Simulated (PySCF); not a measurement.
Gas-phase reaction: 3 HBNH + 3 O + 3 H2O → B3O3H3 + 3 NH2OH

Energies from PySCF, thermal terms from the rigid-rotor harmonic-oscillator model, ideal gas at 1 bar. † marks an energy on the PBE0/def2-TZVP geometry and frequencies; other levels use their own. MP2 freezes the core. 6-31G* has spherical d functions here. Open shells (unrestricted): O (multiplicity 3); the rest are closed-shell singlets. Spin-orbit splitting is ignored; it lowers the true energy and changes the entropy of O. B3LYP is the form with VWN-RPA correlation. HBNH: computed as isolated molecules; such fragments, hydroxides, amides, oligomers or adducts are transient or little studied in the gas. MP2 isn't extrapolated to the basis-set limit.

| level | ΔH°(298 K), kJ |
|---|---|
| B3LYP/6-31G* | [?] |
| HF/def2-TZVP† | -855 |
| MP2/def2-TZVPP† | -1472 |
| PBE/def2-SVP | -1672 |
| PBE/def2-TZVP† | -1572 |
| PBE0/def2-SVP† | [?] |
| LDA/def2-TZVP† | [?] |

Problem. What belongs in the gaps?

Solution. 
- B3LYP/6-31G*, ΔH°(298 K), kJ: -1568
- PBE0/def2-SVP†, ΔH°(298 K), kJ: -1574
- LDA/def2-TZVP†, ΔH°(298 K), kJ: -1953
